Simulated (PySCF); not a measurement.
Gas-phase reaction: B2O + O2 = B2O3

Energies from PySCF, thermal terms from the rigid-rotor harmonic-oscillator model, ideal gas at 1 bar. The comparison is the NASA 1993 polynomial table, which mixes measured and estimated data. After a fit of one offset per element over all species, the range-separated, M06-2X, PBE0/def2-QZVP and CCSD(T)/def2-TZVPP enthalpies, where run, lie to one side of the table for B2O (+77 kJ/mol): a fault of the table's entry, another state or a shared error of the levels is possible; this was not checked at source. S°(298 K) at PBE0/def2-TZVP differs from the NASA 1993 table for B2O (+19 J/mol/K); whether the harmonic model or the table's entry is off was not settled. † marks an energy on the PBE0/def2-TZVP geometry and frequencies. MP2 freezes the core. Open shells (unrestricted): O2 (multiplicity 3); the rest are closed-shell singlets. B3LYP is the form with VWN-RPA correlation. For this reaction the table lies outside the span of B3LYP, CCSD(T), M06-2X, MP2, PBE0, r2SCAN, ωB97M-V, ωB97X-V in their largest bases here; which side is off was not settled. MP2 isn't extrapolated to the basis-set limit; its ΔH°(298 K) is -1081.8 kJ in def2-SVP and -1063.3 kJ in def2-TZVPP. The harmonic model lacks anharmonicity and excited electronic states, which grow with temperature; levels with a mode under 35 cm⁻¹ are left out. Strong static correlation: B2O. Soft modes under 120 cm⁻¹ make the harmonic entropy rough for B2O, B2O3. The table's entry may be an old estimate for B2O, B2O3 (not checked at source).

```csv
level,"ΔH°(298 K), kJ",minus table,"ΔG°(600 K), kJ"
table,-932.2,-,-843.0
B3LYP/def2-TZVP†,-999.0,-66.8,-898.3
MP2/def2-TZVPP†,-1063.3,-131.1,-962.7
PBE0/def2-SVP†,-1023.8,-91.6,-923.2
r2SCAN/def2-TZVP†,-1008.2,-76.0,-907.5
ωB97M-V/def2-TZVP†,-988.6,-56.4,-887.9
```
